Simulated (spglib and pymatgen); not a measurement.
## Sm2Co7B3: one structure

Space group P6/mmm (No. 191); a = 5.0206 Å, b = 5.0206 Å, c = 12.7200 Å, α = 90.00°, β = 90.00°, γ = 120.00°

| atom | site | symmetry | x | y | z |
|---|---|---|---|---|---|
| Sm | 1a | 6/mmm | 0.0000 | 0.0000 | 0.0000 |
| Sm | 1b | 6/mmm | 0.0000 | 0.0000 | 0.5000 |
| Sm | 2e | 6mm | 0.0000 | 0.0000 | 0.2594 |
| Co | 2c | -6m2 | 0.3333 | 0.6667 | 0.0000 |
| Co | 6i | 2mm | 0.5000 | 0.5000 | 0.1533 |
| Co | 6i | 2mm | 0.5000 | 0.5000 | 0.3823 |
| B | 2d | -6m2 | 0.3333 | 0.6667 | 0.5000 |
| B | 4h | 3m. | 0.3333 | 0.6667 | 0.2661 |

Which reflections appear in the electron diffraction pattern down [100]?

one of each Friedel pair, out to 0.52 1/Å (kinematic intensities, thin crystal, no double diffraction; above 0.5 % of the strongest):

```csv
hkl,g (1/Å),d (Å),I (%)
010,0.230,4.348,2.2
004,0.314,3.180,1.2
014,0.390,2.567,34
0 1 -4,0.390,2.567,34
005,0.393,2.544,11
015,0.455,2.196,3.6
0 1 -5,0.455,2.196,3.6
020,0.460,2.174,100
021,0.467,2.143,1.0
0 2 -1,0.467,2.143,1.0
006,0.472,2.120,9.1
022,0.486,2.057,1.4
0 2 -2,0.486,2.057,1.4
023,0.517,1.935,1.5
0 2 -3,0.517,1.935,1.5
```

Coordinates from mp-505207 of the Materials Project (computed, not measured). By spglib and pymatgen, symprec 0.01 Å.
